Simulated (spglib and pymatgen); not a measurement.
Space group Pmmn, origin choice 1 (No. 59); a = 3.5400 Å, b = 10.4157 Å, c = 9.1692 Å, α = β = γ = 90.00°

```tsv
atom	site	symmetry	x	y	z
Eu	2a	mm2	0.0000	0.0000	0.1751
Co	4e	m..	0.0000	0.1696	0.4818
Co	2b	mm2	0.5000	0.0000	0.4581
Co	4e	m..	0.5000	0.2572	0.1107
Co	2a	mm2	0.0000	0.0000	0.8442
Co	4e	m..	0.0000	0.3528	0.3023
P	4e	m..	0.0000	0.3126	0.6624
P	4e	m..	0.0000	0.3814	0.0639
P	2a	mm2	0.0000	0.0000	0.6107
```

Task: List the spots of the zero-order Laue zone for the beam along [101].

Result: one of each Friedel pair, out to 0.64 1/Å (kinematic intensities, thin crystal, no double diffraction; above 0.5 % of the strongest):

```tsv
hkl	g (1/Å)	d (Å)	I (%)
1 1 -1	0.318	3.148	1.3
1 -1 -1	0.318	3.148	1.3
1 2 -1	0.359	2.789	14
1 -2 -1	0.359	2.789	14
040	0.384	2.604	27
1 3 -1	0.418	2.393	36
1 -3 -1	0.418	2.393	36
1 4 -1	0.489	2.045	34
1 -4 -1	0.489	2.045	34
1 5 -1	0.568	1.762	17
1 -5 -1	0.568	1.762	17
060	0.576	1.736	100
2 0 -2	0.606	1.651	0.6
2 2 -2	0.635	1.574	1.7
2 -2 -2	0.635	1.574	1.7
```

The structure is the DFT-relaxed one (GGA, GGA+U or r2SCAN) of Materials Project entry mp-583224. By spglib and pymatgen, symprec 0.01 Å.
